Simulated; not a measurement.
# 2H-ZrBr2 monolayer in a perpendicular field, part 2 of 2

What dipole does a perpendicular field induce in the 2H-ZrBr2 monolayer, and does the gap follow? A positive field points along +c.

Plane-wave DFT, PBE-D3(BJ), built-in PAW (set soft_1); PAW set soft_1.

So far. Step 2 (Relaxing the slab): The lattice constant a goes from 3.798 to 3.520 Å.

### 3. Atoms held, field 0

A sawtooth potential applies the field, turning back in the middle of the vacuum. With the dipole correction the typed value is the field outside the slab. The induced dipole is small, so the SCF threshold is tight.

The cell differs from the one that the last finished run ended in (c 38.442 → 21.674 Å).

input.yaml reads:

```yaml
crystal:
  lattice:
    - [3.5197790297, 0.0, 0.0]
    - [-1.7598895149, 3.0482180555, 0.0]
    - [0.0, 0.0, 21.6735929335]
  atoms:
    - { symbol: Br, position: [0.3333333333, 0.6666666667, 0.4152518702] }
    - { symbol: Zr, position: [0.0, 0.0, 0.5] }
    - { symbol: Br, position: [0.3333333333, 0.6666666667, 0.5847481298] }
kpoints:
  mp_grid: { grid: [12, 12, 1] }
  band_path:
    path: [[0, 0, 0], [0.5, 0, 0], [0.33333333, 0.33333333, 0], [0, 0, 0]]
    npoints: 16
hamiltonian:
  xc: pbe
  dispersion: d3bj
  pseudopotentials: { kind: paw, paw: { folder: soft_1 } }
scf:
  occupations: { method: fermi_dirac, width: 0.02585 }
  convergence: { dr2_threshold: 1.0e-10 }
efield:
  axis: 3
  dipole_correction: true
  ramp_position: 0.97
  ramp_width: 0.06
  amplitude: 0
output:
  dos: { projected: true, e_range: [-6, 5] }
  write_potential: true
  write_density: true
  volumetric_format: npy
  elf: true
```

On the command line:

```console
> dft run input.yaml --threads 2 --pin off --max-ram 3072MiB --backend cpu --events-out ev --progress --plain --runs-dir out
```

Numbers of over 12 decimals in the logs are rounded to 6 here.

What it wrote:

```text
[...]
Crystal: 3 atoms, lattice volume = 232.537 Å³
Basis set: ecut = 420 eV, 4495 PW (Γ)
Bands: 17, of which v1, the nominal top of the filled ones, is band 13 counted from 1 (12 counted from 0)
Symmetry: 6 space group operations
k-points: 19 of 144 (time reversal used)
[...]
SCF iter   1: F=—  HF=-9755.391226 eV  |F-HF|=—  |Δ(HF+E_count)|=         —  Δρ=1.42e-2  dr2=1.93e0  ethr=3.10e-3  p=0.000 e·Å  D=2.80e-14 V/Å  ΔV_dip=-0.00 eV  dr2_dipole=2.89e-9  V_vac-E_F(+/−)=5.16/5.16 eV  ⟨swp⟩=10.3  Hψ=2230  notcnv=0
efield: sawtooth ramp at fractional position 0.9700 (set: `efield.ramp_position`, or a place that a band, a saddle search or an elastic batch's reference lends), width 0.0600; the density the first Hamiltonian is built on has a dipole p = 0.000 e·Å; the dipole correction subtracts the counter field D = 2.80e-14 V/Å, which shifts the + side's vacuum level by -0.00 eV against the − side's; the planar-averaged density in the ramp window peaks in size at 1.4e-7 e/Å³
[...]
SCF iter   2: F=—  HF=-9755.494779 eV  |F-HF|=—  |Δ(HF+E_count)|=   1.04e-1  Δρ=1.44e-2  dr2=2.45e0  ethr=3.10e-3  p=-0.000 e·Å  D=-3.36e-5 V/Å  ΔV_dip=0.00 eV  dr2_dipole=3.06e-8  V_vac-E_F(+/−)=1.71/1.71 eV  ⟨swp⟩=3.1  Hψ=758  notcnv=0
[...]
SCF iter  13: F=-9754.988148 eV  HF=-9754.988148 eV  |F-HF|=2.55e-11  |Δ(HF+E_count)|=  1.67e-10  Δρ=6.65e-8  dr2=2.21e-11  ethr=1.00e-12  p=-0.000 e·Å  D=-3.86e-7 V/Å  ΔV_dip=0.00 eV  dr2_dipole=1.71e-12  V_vac-E_F(+/−)=3.26/3.26 eV  ⟨swp⟩=1.0  Hψ=854  notcnv=0
SCF 1 converged in 13 iterations: F = -9754.988148 eV  dr2 = 2.21e-11
[...]
NSCF: frozen V_eff on 49 k-points
efield: sawtooth ramp at fractional position 0.9700 (kept from the solve that this one continues, or follows in the run), width 0.0600; the density the first Hamiltonian is built on has a dipole p = -0.000 e·Å; the dipole correction subtracts the counter field D = -3.86e-7 V/Å, which shifts the + side's vacuum level by +0.00 eV against the − side's; the planar-averaged density in the ramp window peaks in size at 2.9e-7 e/Å³
WARN: The output density's exchange-correlation potential varies sharply where the density is thin. Do not read a vacuum level from v_tot or v_xc, or from such a field of the output density. On a cell that repeats whose density bears no net charge and no dipole along the vacuum's axis use v_es (v_loc + v_h of the components); under efield.dipole_correction with no amplitude use v_es + v_field, which holds any externa [...]
SCF converged after 13 iterations
Free energy (F): -9754.988148 eV
[...]
Internal energy: -9754.988148 eV  (E = F + TS)
E sigma→0 (E₀):  -9754.988148 eV
Fermi energy:    0.906710 eV
Dipole field:    D = 0.000001 V/Å  (p = 0.000002 e·Å, saw-weighted, corrected)
Work function:   Φ+ = 3.2638 eV   Φ− = 3.2638 eV
Levels:          The Fermi level and band energies are counted from a zero that moves with the ramp; work functions are not
[...]
--- Band table (eV; the first three rows and the last of 19) ---
  k-point 0: bands = [... 9 lower, -3.1795, -2.9095, -2.9095, -0.1833, 1.6566, 1.6566, 2.3074, 2.3074]
  k-point 1: bands = [... 9 lower, -3.1819, -3.1214, -3.0081, -0.1647, 1.5316, 1.7108, 2.2281, 2.4152]
  k-point 2: bands = [... 9 lower, -3.6034, -3.2552, -3.1969, -0.1891, 1.3991, 1.8994, 2.1991, 2.6728]
  k-point 18: bands = [... 9 lower, -4.9461, -4.7765, -4.2303, 0.5053, 2.4501, 2.4917, 3.0143, 3.8627]
```

The job ended after 8.1 s (2 threads of Arm Neoverse V2, shared host; peak memory 0.42 GiB).

Numbers from this step:

| Item | Value |
| --- | --- |
| dipole along the normal | 1.60e-6 e·Å |
| gap along the path | 0.8132 eV |
| smallest direct gap along the path | 1.510 eV |
| ionisation energy, upper face | 3.665 eV |
| electron affinity, upper face | 2.852 eV |
| gap, the smaller of path and mesh | 0.8132 eV |

Running mean over a fixed 2.7 Å (it still follows the layers) of the planar mean; the ramp of the sawtooth is left out. Electron's electrostatic potential energy less the Fermi level against z:

| z (Å) | electron's electrostatic potential energy less the Fermi level (eV) |
| --- | --- |
| 3.0 | 3.26 |
| 3.5 | 3.26 |
| 4.0 | 3.26 |
| 4.5 | 3.26 |
| 5.0 | 3.26 |
| 5.5 | 3.26 |
| 6.0 | 3.23 |
| 6.5 | 3.10 |
| 7.0 | 2.45 |
| 7.5 | 0.419 |
| 8.0 | -2.18 |
| 8.5 | -3.95 |
| 9.0 | -5.86 |
| 9.5 | -8.65 |
| 10.0 | -10.3 |
| 10.5 | -9.59 |
| 11.0 | -9.24 |
| 11.5 | -10.3 |
| 12.0 | -9.51 |
| 12.5 | -6.79 |
| 13.0 | -4.48 |
| 13.5 | -2.91 |
| 14.0 | -0.510 |
| 14.5 | 1.90 |
| 15.0 | 2.98 |
| 15.5 | 3.20 |
| 16.0 | 3.25 |
| 16.5 | 3.26 |
| 17.0 | 3.26 |
| 17.5 | 3.26 |
| 18.0 | 3.26 |
| 18.5 | 3.26 |

The density of states has structure finer than the step of the table below, so its rows give means over 0.2 eV, whole bins alone (the curve runs from -6 to 1.09 eV). Peaks (eV: height): -5.97: 7.66, -5.09: 7.74, -4.26: 4.52, -1.15: 6.13, -1.07: 10.5, 0.48: 5.71.

Table of density of states by energy, zero at the Fermi level of the run, which the smearing sets inside the gap; means over each step:

energy (eV), density of states (states/eV a cell) and a bar:
```
     -5.8        1.5 #######
     -5.6        2.9 ##############
     -5.4        3.4 ################
     -5.2        4.6 #######################
     -5.0        6.1 ##############################
     -4.8        3.8 ###################
     -4.6        3.2 ################
     -4.4        3.9 ###################
     -4.2        4.0 ####################
     -4.0        1.3 #######
     -3.8        0.2 #
     -3.6        0.0 
     -3.4        0.0 
     -3.2        0.0 
     -3.0        0.0 
     -2.8        0.0 
     -2.6        0.0 
     -2.4        0.0 
     -2.2        0.0 
     -2.0        0.0 
     -1.8        0.0 
     -1.6        0.1 
     -1.4        2.4 ############
     -1.2        4.0 ####################
     -1.0        2.7 #############
     -0.8        0.7 ####
     -0.6        0.6 ###
     -0.4        0.1 
     -0.2        0.0 
      0.0        0.0 
      0.2        0.0 
      0.4        0.8 ####
      0.6        2.1 ##########
      0.8        1.5 ########
```

Projected DOS per atom over height of the atomic layer and energy from the Fermi level. Layers: Br Zr Br from below.

Ten even steps from '_' (0.00 states/eV) to '@' (2.52 states/eV), each cell a mean:
```
__==__
__++__
______
______
______
__::__
__%%__
__@@__
______
______
______
______
______
______
______
..__..
**..**
**..**
%%..%%
%%::%%
++..++
++..++
```
Columns: height of the atomic layer (Å) from 9 to 12.7; rows upwards: energy from the Fermi level (eV) from -5.96 to 1.06.

The electronic bands at the labelled points (eV, zero at the Fermi level of the run, which the smearing sets inside the gap):

| point | band 10 | band 11 | band 12 | band 13 | band 14 | band 15 | band 16 | band 17 |
| --- | --- | --- | --- | --- | --- | --- | --- | --- |
| Γ | -4.09 | -3.82 | -3.82 | -1.09 | 0.75 | 0.75 | 1.40 | 1.40 |
| halfway | -4.88 | -4.46 | -4.14 | -1.26 | 0.69 | 1.35 | 1.41 | 2.04 |
| M | -5.06 | -4.96 | -4.26 | -1.51 | 1.73 | 2.06 | 2.39 | 2.60 |
| halfway | -5.39 | -5.09 | -5.05 | -0.99 | 1.81 | 1.85 | 2.40 | 2.42 |
| K | -5.85 | -5.68 | -5.14 | -0.40 | 1.54 | 1.58 | 2.11 | 2.96 |
| halfway | -5.27 | -4.51 | -4.46 | -1.15 | 0.51 | 1.57 | 1.83 | 2.11 |
| Γ | -4.09 | -3.82 | -3.82 | -1.09 | 0.75 | 0.75 | 1.40 | 1.40 |

Valence density in the ca plane at fractional y = 0.667, with atoms of Br within 0.2 Å of it. It is the smooth field of the valence electrons, not physical close to the nuclei.

Values in units of 1e-1 e/Å³, 5 rows by 16 columns, each cell a mean:
```
0.0 0.0 0.0 0.0 0.0 0.1 0.6 1.3 2.7 3.3 1.3 0.7 0.1 0.0 0.0 0.0
0.0 0.0 0.0 0.0 0.0 0.1 1.7 3.5 2.4 2.6 3.3 2.2 0.2 0.0 0.0 0.0
0.0 0.0 0.0 0.0 0.0 0.4 6.8 9.0 3.5 2.5 8.7 7.9 0.8 0.0 0.0 0.0
0.0 0.0 0.0 0.0 0.0 0.5 7.6 6.7 4.0 2.7 7.3 8.0 1.0 0.0 0.0 0.0
0.0 0.0 0.0 0.0 0.0 0.2 3.5 6.8 2.6 2.3 6.2 4.6 0.4 0.0 0.0 0.0
```
Columns run along c (16.0 Å, from fractional 0.09 to 0.83 of the cell), rows up along a (3.5 Å). Atoms in or near the plane, at fractional coordinates: Br at (0.42, 0.33), Br at (0.58, 0.33).

ELF in the ca plane at fractional y = 0.667, with atoms of Br within 0.2 Å of it. It is the smooth field of the valence electrons, not physical close to the nuclei.

Ten even steps from '0' (0.00) to '9' (0.90), each cell a mean:
```
00000000000000000123321133112332100000000000
00000000000000000001110144101110000000000000
00000000000000002456642122124665420000000000
00000000000000136899986211268999863100000000
00000000000001368996698411488669985310000000
00000000000001369970068511586007996310000000
00000000000001368982278511587228986310000000
00000000000000257999997311379999975200000000
00000000000000024688874111147888642000000000
```
Columns run along c (16.0 Å, from fractional 0.09 to 0.83 of the cell), rows up along a (3.5 Å). Atoms in or near the plane, at fractional coordinates: Br at (0.42, 0.33), Br at (0.58, 0.33).

Electrostatic potential energy in the ca plane at fractional y = 0.667, with atoms of Br within 0.2 Å of it. With pseudopotentials it is smooth inside the atoms' cores, unlike the true potential.

Values in eV, 5 rows by 16 columns, each cell a mean:
```
  4   4   4   4   4   4   3   1  -6  -8   1   3   4   4   4   4
  4   4   4   4   4   4   1  -3  -4  -5  -3   0   4   4   4   4
  4   4   4   4   4   3 -18 -41  -4  -1 -35 -26   3   4   4   4
  4   4   4   4   4   3 -26 -51  -5  -2 -45 -35   3   4   4   4
  4   4   4   4   4   4  -4 -14  -3  -3 -12  -7   3   4   4   4
```
Columns run along c (16.0 Å, from fractional 0.09 to 0.83 of the cell; values clipped at the 3rd and 97th percentile), rows up along a (3.5 Å). Atoms in or near the plane, at fractional coordinates: Br at (0.42, 0.33), Br at (0.58, 0.33).

The gap is 0.81 eV, with the valence edge 3.67 eV and the conduction edge 2.85 eV under the upper vacuum level.

### 4. Atoms held, field 0.1 V/Å

input.yaml, as its differences from that of step 3:

```diff
@@ -24,7 +24,6 @@
   dipole_correction: true
-  ramp_position: 0.97
-  ramp_width: 0.06
-  amplitude: 0
+  ramp_position: 0.9492
+  ramp_width: 0.1015
+  amplitude: 0.1
 output:
-  dos: { projected: true, e_range: [-6, 5] }
   write_potential: true
@@ -32,2 +31 @@
   volumetric_format: npy
-  elf: true
```

What it wrote:

```text
[...]
Crystal: 3 atoms, lattice volume = 232.537 Å³
Basis set: ecut = 420 eV, 4495 PW (Γ)
Bands: 17, of which v1, the nominal top of the filled ones, is band 13 counted from 1 (12 counted from 0)
Symmetry: 6 space group operations
k-points: 19 of 144 (time reversal used)
[...]
--- Band table (eV; the first three rows and the last of 19) ---
  k-point 0: bands = [... 9 lower, -3.1809, -2.9089, -2.9089, -0.1838, 1.6562, 1.6562, 2.3069, 2.3069]
  k-point 1: bands = [... 9 lower, -3.1840, -3.1211, -3.0069, -0.1652, 1.5309, 1.7104, 2.2271, 2.4148]
  k-point 2: bands = [... 9 lower, -3.6035, -3.2604, -3.1926, -0.1896, 1.3981, 1.8989, 2.1981, 2.6723]
  k-point 18: bands = [... 9 lower, -4.9473, -4.7764, -4.2300, 0.5049, 2.4497, 2.4911, 3.0137, 3.8623]
[key lines of the parts left out:]
SCF converged after 12 iterations
Free energy (F): -9754.989757 eV
Fermi energy:    0.906024 eV
Dipole field:    D = 0.025047 V/Å  (p = 0.032187 e·Å, saw-weighted, corrected)
```

Wall time 7.3 s (2 threads); peak memory 0.39 GiB.

The dipole is 0.0322 e·Å, and the gap 0.813 eV.

### 5. Atoms held, field -0.1 V/Å

input.yaml, as its differences from that of step 4:

```diff
@@ -26,3 +26,3 @@
   ramp_width: 0.1015
-  amplitude: 0.1
+  amplitude: -0.1
 output:
```

What it wrote:

```text
[...]
Crystal: 3 atoms, lattice volume = 232.537 Å³
Basis set: ecut = 420 eV, 4495 PW (Γ)
Bands: 17, of which v1, the nominal top of the filled ones, is band 13 counted from 1 (12 counted from 0)
Symmetry: 6 space group operations
k-points: 19 of 144 (time reversal used)
[...]
--- Band table (eV; the first three rows and the last of 19) ---
  k-point 0: bands = [... 9 lower, -3.1811, -2.9090, -2.9090, -0.1840, 1.6560, 1.6560, 2.3068, 2.3068]
  k-point 1: bands = [... 9 lower, -3.1842, -3.1213, -3.0071, -0.1654, 1.5307, 1.7102, 2.2270, 2.4146]
  k-point 2: bands = [... 9 lower, -3.6036, -3.2606, -3.1928, -0.1898, 1.3980, 1.8988, 2.1980, 2.6722]
  k-point 18: bands = [... 9 lower, -4.9475, -4.7766, -4.2301, 0.5047, 2.4495, 2.4910, 3.0136, 3.8621]
[key lines of the parts left out:]
SCF converged after 12 iterations
Free energy (F): -9754.989757 eV
Fermi energy:    0.905860 eV
Dipole field:    D = -0.025047 V/Å  (p = -0.032187 e·Å, saw-weighted, corrected)
```

Elapsed: 7.4 s, on 2 threads; peak memory 0.39 GiB.

The dipole is -0.0322 e·Å, and the gap 0.813 eV.

### 6. Response, atoms held

This step: plane-wave DFT, PBE-D3(BJ), built-in PAW (set soft_1); response to a field along the normal, atoms held; PAW set soft_1.

The dipoles give the slope, and the difference of two potentials shows where the field is screened.

Numbers from this step:

| Quantity | Value |
| --- | --- |
| equivalent conductor thickness p/(ε₀AE) | 5.428 Å |
| distance between the outer atoms | 3.674 Å |

The dipole of the cell by applied field:

| applied field (V/Å) | dipole of the cell (e·Å) |
| --- | --- |
| -0.1000 | -0.0322 |
| 0.0000 | 1.6e-6 |
| 0.1000 | 0.0322 |

Local field over the applied field, running mean. From the potentials at -0.1 and 0.1 V/Å; running mean over 2.5 Å. The local field over applied field by z:

z (Å), local field over applied field and a bar from the least value:
```
      4.5      0.998 ##############################
      5.0      0.996 ##############################
      5.5      0.989 ##############################
      6.0      0.970 #############################
      6.5      0.922 ###########################
      7.0      0.821 ########################
      7.5      0.670 ###################
      8.0      0.496 #############
      8.5      0.326 #######
      9.0      0.197 ###
      9.5      0.125 #
     10.0      0.105 
     10.5      0.111 
     11.0      0.114 
     11.5      0.106 
     12.0      0.113 
     12.5      0.165 ##
     13.0      0.275 ######
     13.5      0.435 ###########
     14.0      0.611 #################
     14.5      0.773 ######################
     15.0      0.894 ##########################
     15.5      0.958 #############################
     16.0      0.984 #############################
     16.5      0.994 ##############################
     17.0      0.998 ##############################
     17.5      0.999 ##############################
```

Electrons, planar mean, per unit field. Induced electron density against z:

| z (Å) | induced electron density (e/Å³ per V/Å) |
| --- | --- |
| 4.5 | 6.8e-6 |
| 5.0 | 1.8e-5 |
| 5.5 | 5.0e-5 |
| 6.0 | 1.4e-4 |
| 6.5 | 3.7e-4 |
| 7.0 | 9.8e-4 |
| 7.5 | 0.00228 |
| 8.0 | 0.00356 |
| 8.5 | 0.00205 |
| 9.0 | 9.7e-4 |
| 9.5 | -1.1e-4 |
| 10.0 | -9.3e-4 |
| 10.5 | 3.4e-4 |
| 11.0 | -3.0e-4 |
| 11.5 | 4.7e-4 |
| 12.0 | 7.0e-4 |
| 12.5 | -7.5e-4 |
| 13.0 | -0.00139 |
| 13.5 | -0.00339 |
| 14.0 | -0.00286 |
| 14.5 | -0.00134 |
| 15.0 | -5.3e-4 |
| 15.5 | -2.0e-4 |
| 16.0 | -7.1e-5 |
| 16.5 | -2.6e-5 |
| 17.0 | -9.6e-6 |
| 17.5 | -3.6e-6 |

The smaller of the gaps on the path and on the k-mesh, counted as 0 under 0.03 eV. The gap stays at 0.813 eV for applied field from -0.1 to 0.1 V/Å.

By hand: between -0.1 and 0.1 V/Å the dipole changes by 0.06437 e·Å, a slope of 0.3219 e·Å²/V. A perfect conductor of thickness t has p = ε₀AEt, so t = 180.95 × 0.3219 / 10.729 = 5.43 Å (e/ε₀ = 180.95 V·Å, A in Å²).

The induced dipole is that of a conductor 5.43 Å thick.

### 7. What came out

| Item | Value |
| --- | --- |
| gap without field | 0.813 eV |
| ionisation energy, upper face | 3.67 eV |
| electron affinity, upper face | 2.85 eV |
| equivalent conductor thickness, atoms held | 5.43 Å |

The induced dipole equals that of a perfect conductor 5.43 Å thick, while the outer atoms lie 3.67 Å apart; an out-of-plane ε follows only once a thickness t is chosen, by 1 − 1/ε = 5.43 Å / t. The gap stays within 0.01 eV of 0.81 eV over the fields run, up to 0.1 V/Å in size. Semilocal functionals give gaps that are too small, and excitons are not included. Spin-orbit coupling is left out.

[Logs are printed without paths, hosts, clocks, repeated set-up lines and the standing remarks that a program may print on its own settings, such as how far it seeks lower states.]

[Hosts, paths, dates, database ids (printed as entryN), source tags and the programs' standing remarks are cut or masked in the printed files.]

[Maps of the electrostatic potential energy from the program leave out the sawtooth potential of an applied field or a dipole correction, so their vacuum need not be flat; planar profiles and work functions include it.]
